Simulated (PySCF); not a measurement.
SiBr3, SMILES Br[Si](Br)Br, multiplicity 2.

Coordinates come from a r2SCAN-D4/def2-SVP optimisation.

All values below come from TDA-PBE/def2-SVPD (PySCF).

Vertical excitations; the highest root listed may be one member of a degenerate set. Gas-phase values at a fixed geometry.

Computed UV-visible absorptions:
| state | energy (eV) | λ (nm) | f | main pairs |
|---|---|---|---|---|
| root 1 | 2.75 | 451 | 0.000 | β HOMO→LUMO 100 % |
| root 2 | 3.10 | 400 | 0.002 | β HOMO−1→LUMO (degenerate set) |
| root 3 | 3.10 | 400 | 0.002 | β HOMO−2→LUMO (degenerate set) |
| root 4 | 3.58 | 346 | 0.012 | β HOMO−3→LUMO (degenerate set) |
| root 5 | 3.58 | 346 | 0.012 | β HOMO−4→LUMO (degenerate set) |
| root 6 | 3.74 | 332 | 0.002 | α HOMO→LUMO 90 %, β HOMO−5→LUMO 10 % |
| root 7 | 4.22 | 294 | 0.020 | α HOMO→LUMO 9 %, β HOMO−5→LUMO 88 % |
| root 8 | 4.70 | 264 | 0.055 | α HOMO→LUMO+1 (degenerate set) |
| root 9 | 4.71 | 264 | 0.055 | α HOMO→LUMO+2 (degenerate set) |
| root 10 | 5.22 | 238 | 0.000 | α HOMO−1→LUMO 68 %, β HOMO→LUMO+1 32 % |
Unrestricted roots are not spin-pure.
